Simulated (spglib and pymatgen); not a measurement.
# Ca2MnAs2H4O10 structure problem

Space group P2₁/c (No. 14); a = 5.955 Å, b = 13.167 Å, c = 5.792 Å, α = γ = 90.00°, β = 108.13°

```json
[
 {"atom": "Ca", "site": "4e", "symmetry": "1", "x": "0.4313", "y": "0.3800", "z": "0.2584"},
 {"atom": "Mn", "site": "2a", "symmetry": "-1", "x": "0.0000", "y": "0.0000", "z": "0.0000"},
 {"atom": "H", "site": "4e", "symmetry": "1", "x": "0.1061", "y": "0.2896", "z": "0.4986"},
 {"atom": "H", "site": "4e", "symmetry": "1", "x": "0.3162", "y": "0.1559", "z": "0.1949"},
 {"atom": "As", "site": "4e", "symmetry": "1", "x": "0.2239", "y": "0.6221", "z": "0.0712"},
 {"atom": "O", "site": "4e", "symmetry": "1", "x": "0.1963", "y": "0.1431", "z": "0.0317"},
 {"atom": "O", "site": "4e", "symmetry": "1", "x": "0.7527", "y": "0.4619", "z": "0.1513"},
 {"atom": "O", "site": "4e", "symmetry": "1", "x": "0.7117", "y": "0.0543", "z": "0.1583"},
 {"atom": "O", "site": "4e", "symmetry": "1", "x": "0.0502", "y": "0.3252", "z": "0.0021"},
 {"atom": "O", "site": "4e", "symmetry": "1", "x": "0.5498", "y": "0.2066", "z": "0.4174"}
]
```

Primitive lattice vectors (Å):
```
 5.9545   0.0000   0.0000
 0.0000  13.1673   0.0000
-1.8023   0.0000   5.5041
```

Give the reciprocal lattice vectors (with 2π) and the volume of the Brillouin zone.

rows in 1/Å:
```
1.0552  0.0000  0.3455
0.0000  0.4772  0.0000
0.0000  0.0000  1.1415
```

Zone volume 0.5748 Å⁻³.

Reduce the Γ-centred 8×4×8 Monkhorst–Pack mesh by symmetry and time reversal: how many points are left?

102 of 256.

The structure is the DFT-relaxed one (GGA, GGA+U or r2SCAN) of Materials Project entry mp-23716. Analysis: spglib and pymatgen, 0.01 Å.
